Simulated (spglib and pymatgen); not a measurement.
Space group P6₃/mmc (No. 194); a = 5.7262 Å, b = 5.7262 Å, c = 4.7622 Å, α = 90.00°, β = 90.00°, γ = 120.00°

```csv
atom,site,symmetry,x,y,z
Pd,2d,-6m2,0.6667,0.3333,0.2500
Au,6h,mm2,0.1679,0.3357,0.2500
```

**Question.** Which reflections appear in the electron diffraction pattern down [1 -1 0]?

**Answer.** one of each Friedel pair, out to 0.84 1/Å (kinematic intensities, thin crystal, no double diffraction; above 0.5 % of the strongest):

| hkl | g (1/Å) | d (Å) | I (%) |
|---|---|---|---|
| 110 | 0.349 | 2.863 | 0.6 |
| 002 | 0.420 | 2.381 | 100 |
| 220 | 0.699 | 1.432 | 44 |
| 222 | 0.815 | 1.227 | 32 |
| 2 2 -2 | 0.815 | 1.227 | 32 |
| 004 | 0.840 | 1.191 | 30 |

The structure is the DFT-relaxed one (GGA, GGA+U or r2SCAN) of Materials Project entry mp-1186447. Analysis: spglib and pymatgen, 0.01 Å.
